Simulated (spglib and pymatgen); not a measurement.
**HfMnAl in Amm2**

Space group Amm2 (No. 38); a = 8.404 Å, b = 5.254 Å, c = 9.057 Å, α = 90.00°, β = 90.00°, γ = 90.00°

| atom | site | symmetry | x | y | z |
|---|---|---|---|---|---|
| Hf | 4c | .m. | 0.1951 | 0.0000 | 0.6677 |
| Hf | 4c | .m. | 0.3180 | 0.0000 | 0.3312 |
| Mn | 2a | mm2 | 0.0000 | 0.0000 | 0.1695 |
| Mn | 4e | m.. | 0.5000 | 0.2592 | 0.0857 |
| Mn | 2b | mm2 | 0.5000 | 0.5000 | 0.3308 |
| Al | 4c | .m. | 0.2558 | 0.0000 | 0.0020 |
| Al | 4d | m.. | 0.0000 | 0.2428 | 0.4134 |

In the conventional cell, repeated periodically, the Mn atom at (0.0000, 0.0000, 0.1695) of the first cell is removed; no atom relaxes.

Problem. Give the symmetry of the changed crystal and its independent sites.

Solution. Orthorhombic, point group mm2 (order 4, from 4), Pearson symbol oP23. Sites in one of the equivalent settings:

Space group Pmm2 (No. 25); a = 5.2541 Å, b = 8.4037 Å, c = 9.0567 Å, α = β = γ = 90.00°

| atom | site | symmetry | x | y | z |
|---|---|---|---|---|---|
| Hf | 2h | m.. | 0.5000 | 0.1951 | 0.8323 |
| Hf | 2h | m.. | 0.5000 | 0.3180 | 0.1688 |
| Mn | 1c | mm2 | 0.5000 | 0.0000 | 0.3305 |
| Mn | 2f | .m. | 0.2592 | 0.5000 | 0.9143 |
| Mn | 1d | mm2 | 0.5000 | 0.5000 | 0.6692 |
| Al | 2h | m.. | 0.5000 | 0.2558 | 0.4980 |
| Al | 2e | .m. | 0.2572 | 0.0000 | 0.0866 |
| Hf | 2g | m.. | 0.0000 | 0.1951 | 0.3323 |
| Hf | 2g | m.. | 0.0000 | 0.3180 | 0.6688 |
| Mn | 2f | .m. | 0.2408 | 0.5000 | 0.4143 |
| Mn | 1b | mm2 | 0.0000 | 0.5000 | 0.1692 |
| Al | 2g | m.. | 0.0000 | 0.2558 | 0.9980 |
| Al | 2e | .m. | 0.2428 | 0.0000 | 0.5866 |

Structure: Materials Project mp-1224495, relaxed with DFT. Analysis: spglib and pymatgen, 0.01 Å.
